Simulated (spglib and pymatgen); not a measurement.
La₃ScBeS₇: a form to analyse

```
La3ScBeS7
1.0
   10.24004     0.00000     0.00000
   -5.12002     8.86813     0.00000
    0.00000     0.00000     6.05843
La Sc Be S
6 2 2 14
Cartesian
  2.72923   2.25330   4.52765
 -0.58681   3.49023   1.49843
  6.92401   1.23693   4.52765
  2.39079   6.61483   1.49843
  5.70683   5.37790   4.52765
 -1.80399   7.63121   1.49843
  0.00000   0.00000   3.14154
  0.00000   0.00000   0.11232
  5.12002   2.95604   0.96050
  0.00000   5.91209   3.98972
  5.12002   2.95604   3.08604
  0.00000   5.91209   0.05683
  4.74380   1.00866   0.17975
  1.49837   4.61258   3.20897
  6.99461   3.60392   0.17975
  0.37622   7.85947   3.20897
  3.62165   4.25555   0.17975
 -1.87459   5.26421   3.20897
  1.59724   1.33412   1.64505
 -0.35676   2.05031   4.67426
  8.28604   0.71619   1.64505
  3.52278   7.53401   4.67426
  5.47678   6.81782   1.64505
 -3.16602   8.15194   4.67426
```

Task: Give the reciprocal lattice vectors (with 2π) and the volume of the Brillouin zone.

Result: rows in 1/Å:
```
0.6136  0.3543  0.0000
0.0000  0.7085  0.0000
0.0000  0.0000  1.0371
```

Zone volume 0.4509 Å⁻³.

Task: How many irreducible k-points remain of a Γ-centred 4×4×6 mesh, with time reversal?

Result: 16 of 96.

The structure is the DFT-relaxed one (GGA, GGA+U or r2SCAN) of Materials Project entry mp-866696. (spglib and pymatgen; tolerance 0.01 Å.)
